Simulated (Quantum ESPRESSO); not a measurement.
Cs2KSbF6, space group I4/mmm (No. 139):

```
CELL_PARAMETERS angstrom
      0.00000     4.86967     4.72503
      4.86967     0.00000     4.72503
      4.86967     4.86967     0.00000
ATOMIC_POSITIONS crystal
  K  0.50000 0.50000 0.50000
  Cs 0.75000 0.75000 0.75000
  Cs 0.25000 0.25000 0.25000
  Sb 0.00000 0.00000 0.00000
  F  0.77125 0.22875 0.22875
  F  0.22875 0.77125 0.77125
  F  0.22875 0.77125 0.22875
  F  0.77125 0.22875 0.77125
  F  0.23233 0.23233 0.76767
  F  0.76767 0.76767 0.23233
```
The cell was made here from a computed Materials Project entry: strained by -2 % along the cube axis and by +1 % across it, atoms relaxed (PBE without dispersion, pw.x of a modified build of Quantum ESPRESSO, symmetry kept). The parent is Cs2KSbF6 in Fm-3m; whether this form has been observed was not checked. Stability against distortions was not tested.

```json
[
 {"site": "K", "Wyckoff letter": "b", "site symmetry": "4/mmm"},
 {"site": "Cs", "Wyckoff letter": "d", "site symmetry": "-4m2"},
 {"site": "Sb", "Wyckoff letter": "a", "site symmetry": "4/mmm"},
 {"site": "F1", "Wyckoff letter": "h", "site symmetry": "m2m"},
 {"site": "F2", "Wyckoff letter": "e", "site symmetry": "4mm"}
]
```

Cores are frozen. Against all-electron runs on small test molecules, this scheme's |Vzz| missed by +10 % on K, −6 to +4 % (−29 % in KF) on F. Sb had no test against all-electron runs. Spin–orbit coupling is left out, a limit on Sb.

Problem. Where does symmetry force the field gradient to vanish or to be axial, and what does the PAW reconstruction of the field gradient on a scalar-relativistic PBE ground state (Quantum ESPRESSO, JTH datasets) give?

Solution. 
| site | by symmetry | Vzz (a.u.) | η_Q |
|---|---|---|---|
| K | axial, η = 0 (an axis of order 3 or more) | -0.124 | 0.00 |
| Cs | axial, η = 0 (an axis of order 3 or more) | under 0.02 | – |
| Sb | axial, η = 0 (an axis of order 3 or more) | -0.167 | 0.00 |
| F1 | η is free | 0.517 | 0.05 |
| F2 | axial, η = 0 (an axis of order 3 or more) | 0.483 | 0.00 |
